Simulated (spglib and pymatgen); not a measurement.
Total pair distribution g(r) of the ideal crystal, all pairs weighted alike, broadened by a Gaussian of σ = 0.08 Å:

```
r (Å) | g(r)
      1.5 |  0.00
      1.6 | # 0.09
      1.7 | #### 0.44
      1.8 | ########### 1.09
      1.9 | ############################## 2.89
      2.0 | ############################## 2.91
      2.1 | ######## 0.78
      2.2 | # 0.07
      2.3 | ## 0.17
      2.4 | ##### 0.45
      2.5 | ### 0.32
      2.6 | ##### 0.46
      2.7 | ################## 1.75
      2.8 | ############################ 2.69
      2.9 | ################### 1.80
      3.0 | ########## 1.01
      3.1 | #### 0.42
      3.2 | ##### 0.46
      3.3 | ####### 0.64
      3.4 | ############ 1.21
      3.5 | ################## 1.73
      3.6 | ############ 1.12
      3.7 | ##### 0.47
      3.8 | ####### 0.65
      3.9 | ########## 1.01
      4.0 | ############ 1.20
      4.1 | ######## 0.76
      4.2 | ## 0.23
      4.3 | ##### 0.49
      4.4 | ########### 1.04
      4.5 | ############# 1.23
      4.6 | ###################### 2.15
      4.7 | #################### 1.91
      4.8 | ########## 0.93
      4.9 | ##### 0.51
      5.0 | ########### 1.09
      5.1 | ############## 1.39
      5.2 | ######## 0.82
      5.3 | ###### 0.63
      5.4 | ######### 0.90
      5.5 | ############## 1.38
      5.6 | ########## 1.01
      5.7 | ######### 0.84
      5.8 | ########### 1.05
      5.9 | ############# 1.29
      6.0 | ########## 1.00
```

Problem. Which structure gives this pair distribution?
A) VOF3, Pc (No. 7), a = 5.4901 Å, b = 5.3131 Å, c = 5.5942 Å, α = γ = 90.00°, β = 119.77°
B) VOF, P2₁/c (No. 14), a = 5.0548 Å, b = 4.8722 Å, c = 5.0417 Å, α = γ = 90.00°, β = 101.95°
C) V2O3F, Cmcm (No. 63), a = 6.2621 Å, b = 6.8129 Å, c = 5.9369 Å, α = β = γ = 90.00°

Solution. C, V2O3F, Cmcm (No. 63), a = 6.2621 Å, b = 6.8129 Å, c = 5.9369 Å, α = β = γ = 90.00°

Other candidates: VOF3, DFT-relaxed, Materials Project mp-754919; VOF, DFT-relaxed, Materials Project mp-754072.

Structure: Materials Project mp-755587, relaxed with DFT. Analysis: spglib and pymatgen, 0.01 Å.
